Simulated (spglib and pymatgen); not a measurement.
## GdScSi: one structure

GdScSi: tetragonal, a = 4.2279 Å, b = 4.2279 Å, c = 15.5836 Å, α = 90.00°, β = 90.00°, γ = 90.00°.

Give the spacings of the planes (1 -2 3) and (1 3 -1) and the angle between them.

d(1 -2 3) = 1.777 Å, d(1 3 -1) = 1.332 Å, angle between normals 133.7°; both lie in the zone [-7 4 5].

Give the spacings of the planes (3 3 -2) and (1 -1 3) and the angle between them.

d(3 3 -2) = 0.988 Å, d(1 -1 3) = 2.591 Å, angle between normals 93.6°; both lie in the zone [7 -11 -6].

Give the spacings of the planes (1 -1 0) and (001) and the angle between them.

d(1 -1 0) = 2.990 Å, d(001) = 15.584 Å, angle between normals 90.0°; both lie in the zone [-1 -1 0].

Coordinates from mp-22480 of the Materials Project (computed, not measured). Analysis: spglib and pymatgen, 0.01 Å.
